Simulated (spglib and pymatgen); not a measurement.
```yaml
crystal:
  lattice:
    - [0.00000, 5.70873, 5.70873]
    - [5.70873, 0.00000, 5.70873]
    - [5.70873, 5.70873, 0.00000]
  atoms:
    - { symbol: Rb, position: [0.75000, 0.75000, 0.75000] }
    - { symbol: Rb, position: [0.25000, 0.25000, 0.25000] }
    - { symbol: Na, position: [0.50000, 0.50000, 0.50000] }
    - { symbol: Y, position: [0.00000, 0.00000, 0.00000] }
    - { symbol: Br, position: [0.75536, 0.24464, 0.24464] }
    - { symbol: Br, position: [0.24464, 0.75536, 0.75536] }
    - { symbol: Br, position: [0.24464, 0.75536, 0.24464] }
    - { symbol: Br, position: [0.75536, 0.24464, 0.75536] }
    - { symbol: Br, position: [0.24464, 0.24464, 0.75536] }
    - { symbol: Br, position: [0.75536, 0.75536, 0.24464] }
```

Problem. Give the reciprocal lattice vectors (with 2π) and the volume of the Brillouin zone.

Solution. rows in 1/Å:
```
-0.5503   0.5503   0.5503
 0.5503  -0.5503   0.5503
 0.5503   0.5503  -0.5503
```

Zone volume 0.6666 Å⁻³.

Problem. Reduce the Γ-centred 4×4×4 Monkhorst–Pack mesh by symmetry and time reversal: how many points are left?

Solution. 8 of 64.

Problem. Which high-symmetry points and path would a band plot use?

Solution. One answer among several that fit: the path of Hinuma et al. (seekpath, lattice type cF2): Γ–X, X–U, K–Γ, Γ–L, L–W, W–X.

```csv
point,k1,k2,k3
Γ,0.0000,0.0000,0.0000
X,0.5000,0.0000,0.5000
U,0.6250,0.2500,0.6250
K,0.3750,0.3750,0.7500
L,0.5000,0.5000,0.5000
W,0.5000,0.2500,0.7500
```

The structure is the DFT-relaxed one (GGA, GGA+U or r2SCAN) of Materials Project entry mp-1110697. Worked out with spglib and pymatgen to 0.01 Å.
